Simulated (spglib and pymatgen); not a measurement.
**Y10Cd3Pd: a form to analyse**

```cif
data_Cd6Pd2Y20
_chemical_formula_sum 'Y20 Cd6 Pd2'
_space_group_name_H-M_alt 'P63/mmc'
_space_group_IT_number 194
_space_group_name_Hall '-P 6c 2c'
_cell_length_a 9.77012
_cell_length_b 9.77012
_cell_length_c 9.79754
_cell_angle_alpha 90.000
_cell_angle_beta 90.000
_cell_angle_gamma 120.000
loop_
_atom_site_label
_atom_site_type_symbol
_atom_site_symmetry_multiplicity
_atom_site_Wyckoff_symbol
_atom_site_fract_x
_atom_site_fract_y
_atom_site_fract_z
_atom_site_occupancy
Y1 Y 12 k 0.41462 0.20731 0.05950 1
Y2 Y 6 h 0.08665 0.54332 0.25000 1
Y3 Y 2 a 0.00000 0.00000 0.00000 1
Cd1 Cd 6 h 0.11584 0.23167 0.25000 1
Pd1 Pd 2 d 0.66667 0.33333 0.25000 1
```

Task: Which lines does a powder of this crystal give with Cu Kα radiation (λ = 1.54184 Å)?

Result: Simulated powder pattern, Cu Kα, λ = 1.54184 Å (kinematic, ideal powder, no thermal factors, no anomalous dispersion; the 30 strongest lines at most, above 1 %, up to 2θ = 90°):

| 2θ (°) | d (Å) | I/Imax (%) | hkl |
|---|---|---|---|
| 10.46 | 8.461 | 4.7 | (1 0 -1 0) |
| 18.11 | 4.899 | 6.8 | (0002) |
| 22.90 | 3.884 | 11 | (2 0 -2 1) |
| 27.86 | 3.202 | 4.3 | (2 0 -2 2) |
| 27.90 | 3.198 | 6.0 | (2 1 -3 0) |
| 29.31 | 3.047 | 16 | (1 0 -1 3) |
| 31.73 | 2.820 | 11 | (3 0 -3 0) |
| 33.05 | 2.710 | 74 | (3 0 -3 1) |
| 33.46 | 2.678 | 100 | (2 1 -3 2) |
| 34.70 | 2.585 | 50 | (2 0 -2 3) |
| 36.69 | 2.449 | 15 | (0004) |
| 36.80 | 2.443 | 16 | (2 2 -4 0) |
| 39.49 | 2.282 | 7.0 | (3 1 -4 1) |
| 46.78 | 1.942 | 5.0 | (4 0 -4 2) |
| 47.72 | 1.906 | 9.4 | (3 1 -4 3) |
| 52.94 | 1.730 | 4.5 | (2 2 -4 4) |
| 55.03 | 1.669 | 15 | (3 2 -5 3) |
| 56.34 | 1.633 | 5.4 | (0006) |
| 56.52 | 1.628 | 24 | (3 3 -6 0) |
| 57.25 | 1.609 | 28 | (3 0 -3 5) |
| 57.63 | 1.599 | 20 | (5 0 -5 2) |
| 67.05 | 1.396 | 7.4 | (6 0 -6 1) |
| 68.05 | 1.378 | 11 | (5 1 -6 3) |
| 69.29 | 1.356 | 11 | (3 3 -6 4) |
| 83.92 | 1.153 | 7.7 | (3 3 -6 6) |
| 84.68 | 1.145 | 7.1 | (6 0 -6 5) |
| 84.76 | 1.144 | 4.5 | (2 1 -3 8) |
| 85.00 | 1.141 | 9.9 | (6 2 -8 2) |
| 85.70 | 1.134 | 11 | (5 3 -8 3)+(7 0 -7 3) |
| 86.93 | 1.121 | 4.3 | (7 1 -8 0) |

The structure is the DFT-relaxed one (GGA, GGA+U or r2SCAN) of Materials Project entry mp-1192597. By spglib and pymatgen, symprec 0.01 Å.
